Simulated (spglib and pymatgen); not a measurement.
Simulated powder pattern, Co Kα, λ = 1.79026 Å (kinematic, ideal powder, no thermal factors, no anomalous dispersion; the 14 strongest lines at most, above 1 %, up to 2θ = 90°):

```json
[
 {"2θ (°)": "15.19", "I/Imax (%)": "17"},
 {"2θ (°)": "20.89", "I/Imax (%)": "16"},
 {"2θ (°)": "21.55", "I/Imax (%)": "48"},
 {"2θ (°)": "28.13", "I/Imax (%)": "100"},
 {"2θ (°)": "28.13", "I/Imax (%)": "37"},
 {"2θ (°)": "32.67", "I/Imax (%)": "27"},
 {"2θ (°)": "35.71", "I/Imax (%)": "17"},
 {"2θ (°)": "37.38", "I/Imax (%)": "29"},
 {"2θ (°)": "37.87", "I/Imax (%)": "42"},
 {"2θ (°)": "42.09", "I/Imax (%)": "35"},
 {"2θ (°)": "45.41", "I/Imax (%)": "31"},
 {"2θ (°)": "46.55", "I/Imax (%)": "23"},
 {"2θ (°)": "49.39", "I/Imax (%)": "20"},
 {"2θ (°)": "55.78", "I/Imax (%)": "20"}
]
```

Pick the candidate that matches the pattern.
(A) PdCl2, R-3, hexagonal axes (No. 148), a = b = 13.1438 Å, c = 8.9107 Å, α = β = 90.00°, γ = 120.00°
(B) GaCl2, Pnna (No. 52), a = 7.2109 Å, b = 9.5832 Å, c = 9.5771 Å, α = β = γ = 90.00°
(C) Zr5Ga4, P6₃/mcm (No. 193), a = b = 8.3759 Å, c = 5.7552 Å, α = β = 90.00°, γ = 120.00°
(D) Ga2I3, P2₁/c (No. 14), a = 7.7629 Å, b = 8.5940 Å, c = 13.9637 Å, α = γ = 90.00°, β = 121.94°

B, GaCl2, Pnna (No. 52), a = 7.2109 Å, b = 9.5832 Å, c = 9.5771 Å, α = β = γ = 90.00°

Other candidates: PdCl2, DFT-relaxed, Materials Project mp-29487; Ga2I3, DFT-relaxed, Materials Project mp-636675; Zr5Ga4, DFT-relaxed, Materials Project mp-1188336.

Structure: Materials Project mp-568848, relaxed with DFT. Worked out with spglib and pymatgen to 0.01 Å.
